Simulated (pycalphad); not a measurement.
Effect of Mg content in Cu-Mg

CALPHAD calculation (pycalphad, COST 507 light-alloy database (1999)), 1 atm. The data set is of 1999 and partly superseded. Amounts are mole fractions of atoms.

**Question.** One of these alloys has its liquidus at 807 K, its solidus at 760 K, and holds hcp 0.63, CUMG2 0.37 at 560 K. Which?
A. Cu-43.9Mg (at.%)
B. Cu-87.8Mg (at.%)
C. Cu-65.85Mg (at.%)
D. Cu-21.95Mg (at.%)

**Answer.** B, Cu-87.8Mg (at.%). The others: Cu-21.95Mg (at.%), liquidus 1011, solidus 999; Cu-43.9Mg (at.%), liquidus 1024, solidus 826; Cu-65.85Mg (at.%), liquidus 841, solidus 826

Database names, with the compositions (at.%) that they take in these runs: CUMG2: Mg 67 Cu 33.
